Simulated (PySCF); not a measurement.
Gas-phase reaction: 2 Ge3H8 + H2 → 3 Ge2H6

Method: PySCF energies plus ideal-gas RRHO corrections (1 bar). † marks an energy on the PBE0/def2-TZVP geometry and frequencies; other levels use their own. MP2 freezes the core. 6-31G* has spherical d functions here. All species are closed-shell singlets. B3LYP is the form with VWN-RPA correlation. Ge: all electrons, no relativistic terms. MP2 isn't extrapolated to the basis-set limit; its ΔH°(298 K) is 18.1 kJ in def2-SVP and 34.1 kJ in def2-TZVPP. The harmonic model lacks anharmonicity and excited electronic states, which grow with temperature; levels with a mode under 35 cm⁻¹ are left out. Internal rotation in Ge3H8, Ge2H6 is treated as a harmonic vibration of one conformer, which makes the entropy rough.

```tsv
level	ΔE electronic, kJ	ΔH°(298 K), kJ	ΔS°(298 K), J/K	ΔG°(800 K), kJ
B3LYP/def2-TZVP†	10	13	-4	22
HF/6-31G*	-9	-5	-3	4
M06-2X/def2-TZVP†	26	29	-4	39
MP2/def2-SVP†	15	18	-4	27
PBE0/def2-SVP†	8	12	-4	21
PBE0/def2-TZVP	17	20	-4	30
r2SCAN/def2-TZVP†	22	26	-4	35
LDA/def2-TZVP†	20	23	-4	32
ωB97M-V/def2-TZVP†	18	21	-4	31
ωB97X-V/def2-TZVP†	16	19	-4	28
```
ΔH° is lowest at HF/6-31G* and highest at M06-2X/def2-TZVP†. No reference value is set beside these.
